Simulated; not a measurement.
System: CF3I, charge 0, singlet. CF3I (trifluoro(iodo)methane, SMILES FC(F)(F)I).
B3LYP-D3(BJ)/def2-TZVP minimum from the program:
```
C
F 1 1.3323
F 1 1.3323 2 108.49
F 1 1.3323 2 108.49 3 117.67
I 1 2.1670 2 110.44 4 121.16
```

Total energies in def2-SVP, 32 correlated electrons, 13 frozen orbitals. UHF or UKS for unpaired electrons; spin-orbit terms are left out. Cores are frozen in correlated methods (noble-gas shells, and filled d and f shells in the p block). Past Kr the def2 sets carry scalar-relativistic core potentials. Spin-orbit terms, left out, reach several kcal/mol for Br and I, and more for heavier atoms.

```csv
method,program,energy (Eh),minus CCSDT(Q) (mEh)
HF,unnamed code,-632.54533,818.16
MP2,unnamed code,-633.32653,36.95
CCSD,unnamed code,-633.34355,19.94
CCSD(T),unnamed code,-633.36102,2.47
CCSDT(Q),unnamed code,-633.36348,0.00
```

Rough core times of the program's runs on a shared machine: CCSD(T) under 20 s, CCSDT(Q) 20 min.
